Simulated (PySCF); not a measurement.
Computed shifts of a molecule C3H6O2Si, PBE/pcSseg-1 (PySCF), GIAO, gas phase, atoms alike by connectivity averaged where their shifts nearly agree, in ppm (number of nuclei): ¹³C: 244.4 (1), 117.0 (1), 22.8 (1). ²⁹Si: 26.6 (1). ¹H: 6.65 (2), 5.68 (1), 1.67 (3). References: ¹³C against TMS (σ = 182.0 ppm); ¹⁷O against H2O (σ = 334.3 ppm); ²⁹Si against TMS (σ = 335.4 ppm); ¹H against TMS (σ = 31.49 ppm), references at their B3LYP-D3(BJ)/def2-TZVP geometries, non-relativistic. Geometry: B3LYP-D3(BJ)/def2-SVP. The values are those of a single conformer.

Task: Pick the molecule that these values belong to.
A. C[C@H]1O[SiH2]C1=O
B. CC(=O)[SiH2]C=O
C. [SiH3]C=C1OCO1
D. O=C[C@H]1CO[SiH2]1

Result: A, C[C@H]1O[SiH2]C1=O
